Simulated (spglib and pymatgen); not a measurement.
Total pair distribution g(r) of the ideal crystal, all pairs weighted alike, broadened by a Gaussian of σ = 0.08 Å:

(r (Å), g(r)): (1.6, 0.00); (1.7, 0.05); (1.8, 0.75); (1.9, 3.16); (2.0, 3.59); (2.1, 1.02); (2.2, 0.07); (2.3, 0.00); (2.4, 0.00); (2.5, 0.07); (2.6, 0.59); (2.7, 2.41); (2.8, 3.15); (2.9, 1.69); (3.0, 0.55); (3.1, 0.08); (3.2, 0.19); (3.3, 0.47); (3.4, 1.14); (3.5, 2.19); (3.6, 1.69); (3.7, 0.58); (3.8, 0.25); (3.9, 0.56); (4.0, 1.22); (4.1, 1.27); (4.2, 0.44); (4.3, 0.25); (4.4, 0.69); (4.5, 1.65); (4.6, 2.38); (4.7, 1.28); (4.8, 0.56); (4.9, 1.22); (5.0, 1.45); (5.1, 0.72); (5.2, 0.25); (5.3, 0.48); (5.4, 1.47); (5.5, 1.82); (5.6, 0.87); (5.7, 1.06); (5.8, 1.82); (5.9, 1.11); (6.0, 0.32)

Question: Pick the candidate that matches the pair distribution.
A. Mo(BrO)2, Cc (No. 9), a = 15.8244 Å, b = 3.9281 Å, c = 7.7034 Å, α = γ = 90.00°, β = 103.91°
B. CrMoO4, Cmmm (No. 65), a = 6.4455 Å, b = 6.6649 Å, c = 2.9125 Å, α = β = γ = 90.00°
C. LiCrO2, R-3m, hexagonal axes (No. 166), a = b = 2.9193 Å, c = 14.2527 Å, α = β = 90.00°, γ = 120.00°
D. CrAuO2, R-3m, hexagonal axes (No. 166), a = b = 3.0151 Å, c = 18.3430 Å, α = β = 90.00°, γ = 120.00°

Answer: B, CrMoO4, Cmmm (No. 65), a = 6.4455 Å, b = 6.6649 Å, c = 2.9125 Å, α = β = γ = 90.00°

Other candidates: Mo(BrO)2, DFT-relaxed, Materials Project mp-1080460; LiCrO2, DFT-relaxed, Materials Project mp-18793; CrAuO2, DFT-relaxed, Materials Project mp-996996.

Coordinates from mp-1213733 of the Materials Project (computed, not measured). By spglib and pymatgen, symprec 0.01 Å.
